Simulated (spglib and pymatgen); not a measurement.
LaSi3Os in I4mm

Space group I4mm (No. 107); a = 4.286 Å, b = 4.286 Å, c = 9.980 Å, α = 90.00°, β = 90.00°, γ = 90.00°

| atom | site | symmetry | x | y | z |
|---|---|---|---|---|---|
| La | 2a | 4mm | 0.0000 | 0.0000 | 0.9986 |
| Si | 2a | 4mm | 0.0000 | 0.0000 | 0.4193 |
| Si | 4b | 2mm. | 0.0000 | 0.5000 | 0.2604 |
| Os | 2a | 4mm | 0.0000 | 0.0000 | 0.6553 |

In the conventional cell, repeated periodically, the Si atom at (0.0000, 0.5000, 0.2604) of the first cell is removed; no atom relaxes.

Task: Which space group has the crystal after this change?

Result: Orthorhombic, point group mm2 (order 4, from 8), Pearson symbol oP9. Geometry alone; nothing is said of energy. Sites in one of the equivalent settings:

Space group Pmm2 (No. 25); a = 4.286 Å, b = 4.286 Å, c = 9.980 Å, α = 90.00°, β = 90.00°, γ = 90.00°

```csv
atom,site,symmetry,x,y,z
La,1d,mm2,0.5000,0.5000,0.4986
Si,1a,mm2,0.0000,0.0000,0.4193
Si,1c,mm2,0.5000,0.0000,0.2604
Os,1d,mm2,0.5000,0.5000,0.1553
La,1a,mm2,0.0000,0.0000,0.9986
Si,1d,mm2,0.5000,0.5000,0.9193
Si,1b,mm2,0.0000,0.5000,0.7604
Si,1c,mm2,0.5000,0.0000,0.7604
Os,1a,mm2,0.0000,0.0000,0.6553
```

Structure: Materials Project mp-1069882, relaxed with DFT. By spglib and pymatgen, symprec 0.01 Å.
